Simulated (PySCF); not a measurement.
Gas-phase reaction: SiH₂ + 3 SiHCl₂ = Si₂H₅ + 2 SiCl₃

Energies from PySCF, thermal terms from the rigid-rotor harmonic-oscillator model, ideal gas at 1 bar. † marks an energy on the PBE0/def2-TZVP geometry and frequencies; other levels use their own. CCSD(T) freezes the core. Open shells (unrestricted): SiHCl₂ (multiplicity 2), Si₂H₅ (multiplicity 2), SiCl₃ (multiplicity 2); the rest are closed-shell singlets. SiHCl₂, Si₂H₅: computed as isolated molecules; such fragments, hydroxides, amides, oligomers or adducts are transient or little studied in the gas. CCSD(T) isn't extrapolated to the basis-set limit; its ΔH°(298 K) is -231.5 kJ in def2-SVP and -236.3 kJ in def2-TZVPP. The harmonic model lacks anharmonicity and excited electronic states, which grow with temperature; levels with a mode under 35 cm⁻¹ are left out. Internal rotation in Si₂H₅ is treated as a harmonic vibration of one conformer, which makes the entropy rough.

ΔH° and ΔS° at 298 K: BLYP/def2-TZVP† -210 kJ, -165 J/K; CCSD(T)/def2-SVP† -231 kJ, -165 J/K; M06-2X/def2-TZVP† -233 kJ, -165 J/K; PBE/def2-TZVP† -248 kJ, -165 J/K; PBE0/def2-QZVP† -252 kJ, -165 J/K; PBE0/def2-TZVP -253 kJ, -165 J/K.

Q: With the heat capacities included, give log10 K (1 bar) at 1000, 1200, 1400, 1800, 2500 K from BLYP/def2-TZVP†, CCSD(T)/def2-SVP†, M06-2X/def2-TZVP†, PBE/def2-TZVP†, PBE0/def2-QZVP†, PBE0/def2-TZVP.

A: 
```json
[
 {"T (K)": "1000", "BLYP/def2-TZVP†": "2.6", "CCSD(T)/def2-SVP†": "3.8", "M06-2X/def2-TZVP†": "3.8", "PBE/def2-TZVP†": "4.6", "PBE0/def2-QZVP†": "4.8", "PBE0/def2-TZVP": "4.9"},
 {"T (K)": "1200", "BLYP/def2-TZVP†": "0.9", "CCSD(T)/def2-SVP†": "1.9", "M06-2X/def2-TZVP†": "1.9", "PBE/def2-TZVP†": "2.6", "PBE0/def2-QZVP†": "2.7", "PBE0/def2-TZVP": "2.8"},
 {"T (K)": "1400", "BLYP/def2-TZVP†": "-0.3", "CCSD(T)/def2-SVP†": "0.5", "M06-2X/def2-TZVP†": "0.5", "PBE/def2-TZVP†": "1.1", "PBE0/def2-QZVP†": "1.3", "PBE0/def2-TZVP": "1.3"},
 {"T (K)": "1800", "BLYP/def2-TZVP†": "-1.9", "CCSD(T)/def2-SVP†": "-1.3", "M06-2X/def2-TZVP†": "-1.2", "PBE/def2-TZVP†": "-0.8", "PBE0/def2-QZVP†": "-0.7", "PBE0/def2-TZVP": "-0.6"},
 {"T (K)": "2500", "BLYP/def2-TZVP†": "-3.4", "CCSD(T)/def2-SVP†": "-2.9", "M06-2X/def2-TZVP†": "-2.9", "PBE/def2-TZVP†": "-2.6", "PBE0/def2-QZVP†": "-2.5", "PBE0/def2-TZVP": "-2.5"}
]
```
